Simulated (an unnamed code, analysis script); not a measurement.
# Cr (Chromium): energy and field at fixed moment, checked by hand

Runs at fixed total moment give both an energy and the field that holds the moment. Check by hand that one is the integral of the other for Cr (Chromium), and predict a withheld energy.

Program: the unnamed code. Level of theory: PBE with U = 1 eV on Cr d (ortho-atomic projectors), PAW set soft_1. Results are calculated unless marked as measured.

**1. Starting point**

It takes space group Im-3m (No. 229, cubic). The conventional cell has a = 2.884 Å, b = 2.884 Å, c = 2.884 Å, α = 90.00°, β = 90.00°, γ = 90.00°. Cr has 8 Cr at 2.50 Å nearest.

**2. One of the runs**

input.yaml reads:

```yaml
crystal:
  lattice:
    - [-1.44195, 1.44195, 1.44195]
    - [1.44195, -1.44195, 1.44195]
    - [1.44195, 1.44195, -1.44195]
  atoms:
    - { symbol: Cr, position: [0.0, 0.0, 0.0], spin: 0.278 }
magnetization:
  spin_polarized: true
  initial_magnetization: 0.278
  spin_locking: { lock_magnetization: hard }
kpoints:
  mp_grid: { grid: [19, 19, 19] }
hamiltonian:
  xc: pbe
  hubbard:
    projectors: ortho-atomic
    sites: [{ species: Cr, l: d, u_eff: 1.0 }]
  pseudopotentials: { kind: paw, paw: { folder: soft_1 } }
scf:
  occupations: { method: fermi_dirac, width: 0.1 }
  max_iter: 120
  convergence: { dr2_threshold: 1.0e-08 }
basis:
  ecutwfc: 420.0
```

Run with:

```console
$ dft run input.yaml --threads 1 --pin off --max-ram 2560MiB --backend cpu --events-out ev --progress --plain --runs-dir out
```

Numbers of over 12 decimals in the logs are rounded to 6 here.

The log of the run:

```text
Engine: dft, x86_64-unknown-linux-gnu
Pseudopotentials: kind: paw
Pseudopotential: Cr, paw, valence charge 14, recommended cutoff 420 eV (normal), soft_1/Cr.paw
Functional definition: PBE
  parameter kappa = 0.804
  parameter beta = 0.066725
  exchange = pbe_x(kappa = kappa, mu = beta*pi^2/3)
  correlation = pbe_c(beta = beta)
Crystal: 1 atoms, lattice volume = 11.993 Å³
[...]
E_vhub       = -0.181025  (the Hubbard potential's part of the band-sum identity)
  E_paw        = -1218.272593  (= ΣΔE_a)
  E_vpaw       = -269.283632  (= ΣTr[D̂ρ^β])
  E_aug_tail   = 0.000888  (compensation charges beyond the density's cutoff)
  E_ewald      = -1780.769030
  E_smearing   = -0.027649  (= −TS)
  E_closure    = -0.000000  (closes the sum)
  Σ components = -3376.488189   (vs F -3376.488189, Δ=0.00e0)
Occupation matrices written to <dir>
[key lines of the parts left out:]
SCF converged after 9 iterations
Magnetization: 0.2780 μB (7.1390 up, 6.8610 down)
Free energy (F): -3376.488189 eV
Fermi energy:    18.522253 (↑ 18.763445, ↓ 18.281062) eV
```

Elapsed: 15 s, on 1 thread of Intel Xeon at 2.50GHz (Skylake/Cascade Lake), shared host; peak memory 0.33 GiB.

**3. The table**

The runs differ in the fixed total moment M alone. Energies count from a run without spin. The field is B = (E_F↑ − E_F↓)/2μB.

| M (μB a cell) | E (meV a cell) | B (T) |
| --- | --- | --- |
| 0.278 | 33.41 | 4167 |
| 0.556 | 127.70 | 6953 |
| 0.833 | 247.24 | 7874 |
| 1.111 | ? | 8406 |
| 1.389 | 515.89 | 8597 |
| 1.667 | 654.88 | 8675 |
| 1.944 | 794.67 | 8770 |
| 2.222 | 936.72 | 8875 |
| 2.5 | 1079.57 | 8853 |

Wanted: E at M = 1.111 μB.

**4. The relation**

Moving δN electrons from the down to the up channel costs (E_F↑ − E_F↓) δN and raises M by 2 μB δN, so dE/dM = (E_F↑ − E_F↓)/2μB = B, and one tesla is 0.05788 meV per μB. Between neighbours the trapezoid rule gives ΔE ≈ ½ (B₁ + B₂) ΔM × 0.05788:

| from M | to M | ΔE by the rule (meV) | ΔE of the runs (meV) |
| --- | --- | --- | --- |
| 0.278 | 0.556 | 89.47 | 94.29 |
| 0.556 | 0.833 | 118.87 | 119.54 |
| 0.833 | 1.111 | 130.99 | ? |
| 1.111 | 1.389 | 136.81 | ? |
| 1.389 | 1.667 | 138.97 | 138.99 |
| 1.667 | 1.944 | 139.85 | 139.80 |
| 1.944 | 2.222 | 141.97 | 142.05 |
| 2.222 | 2.5 | 142.64 | 142.85 |

So E(1.111) ≈ 247.24 + ½ × (7874 + 8406) × 0.278 × 0.05788 = 378.2 meV.

**5. Results**

```yaml
predicted_energy: 378 meV
computed_energy: 379 meV
```

**Reading.** The rule predicts 378.2 meV, and the run gave 378.8 meV; the trapezoid rule takes B as linear between the points. The field is positive throughout, so E rises with M over the whole range and no moment in it is held without a field. Only parallel starts were used; spin–orbit coupling and spin fluctuations are left out. Energies are free energies at a smearing of 0.1 eV, and with partly filled levels differences shift, at times strongly, as the smearing goes to zero.

[Logs and program files are shortened in this print: banners, set-up blocks, solver, clock and traceback lines can be left out without a mark of their own.]

[Logs are printed without paths, hosts, clocks, repeated set-up lines and the standing remarks that a program may print on its own settings, such as how far it seeks lower states.]

[Hosts, paths, dates, database ids (printed as entryN), source tags and the programs' standing remarks are cut or masked in the printed files.]
